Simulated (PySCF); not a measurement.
Gas-phase reaction: GeF3 + 2 O → GeO2 + 3 F

Method: PySCF energies (xtb for GFN2) plus ideal-gas RRHO corrections (1 bar). † marks an energy on the PBE0/def2-TZVP geometry and frequencies; other levels use their own. 6-31G* has spherical d functions here. Open shells (unrestricted): GeF3 (multiplicity 2), O (multiplicity 3, electronic degeneracy 9), F (multiplicity 2, electronic degeneracy 6); the rest are closed-shell singlets. GFN2 has no spin-polarisation term. Spin-orbit splitting is ignored; it lowers the true energy and changes the entropy of O, F. B3LYP is the form with VWN-RPA correlation. Ge: all electrons, no relativistic terms. GeF3, GeO2: computed as isolated molecules; such fragments, hydroxides, amides, oligomers or adducts are transient or little studied in the gas. The harmonic model lacks anharmonicity and excited electronic states, which grow with temperature; levels with a mode under 35 cm⁻¹ are left out.

ΔH° and ΔS° at 298 K: B3LYP/def2-TZVP† 406 kJ, 103 J/K; GFN2-xTB -404 kJ, 78 J/K; HF/6-31G* 596 kJ, 106 J/K.

With the heat capacities included, give log10 K (1 bar) at 600, 1000, 1200, 1400, 2500 K from B3LYP/def2-TZVP†, GFN2-xTB, HF/6-31G*.


```tsv
T (K)	B3LYP/def2-TZVP†	GFN2-xTB	HF/6-31G*
600	-29.9	39.2	-46.3
1000	-15.8	25.0	-25.5
1200	-12.3	21.5	-20.4
1400	-9.8	19.0	-16.6
2500	-3.1	12.3	-6.9
```
